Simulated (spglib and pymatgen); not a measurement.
Simulated powder pattern, Cu Kα, λ = 1.54184 Å (kinematic, ideal powder, no thermal factors, no anomalous dispersion; the 14 strongest lines at most, above 1 %, up to 2θ = 90°):

| 2θ (°) | I/Imax (%) |
|---|---|
| 23.53 | 100 |
| 38.90 | 98 |
| 45.96 | 71 |
| 56.18 | 13 |
| 61.74 | 20 |
| 70.44 | 33 |
| 75.42 | 21 |
| 83.51 | 13 |
| 88.28 | 16 |

Which structure gives this pattern?
A. Be2Nb, Fd-3m, origin choice 1 (No. 227), a = b = c = 6.5488 Å, α = β = γ = 90.00°
B. Be12Nb, I4/mmm (No. 139), a = b = 7.3397 Å, c = 4.2006 Å, α = β = γ = 90.00°
C. Be2Nb3, P4/mbm (No. 127), a = b = 6.5316 Å, c = 3.3739 Å, α = β = γ = 90.00°
D. Be3Nb, R-3m, hexagonal axes (No. 166), a = b = 4.5715 Å, c = 21.0756 Å, α = β = 90.00°, γ = 120.00°

A, Be2Nb, Fd-3m, origin choice 1 (No. 227), a = b = c = 6.5488 Å, α = β = γ = 90.00°

Other candidates: Be12Nb, DFT-relaxed, Materials Project mp-568912; Be2Nb3, DFT-relaxed, Materials Project mp-11272; Be3Nb, DFT-relaxed, Materials Project mp-11273.

Structure: Materials Project mp-2028, relaxed with DFT. Worked out with spglib and pymatgen to 0.01 Å.
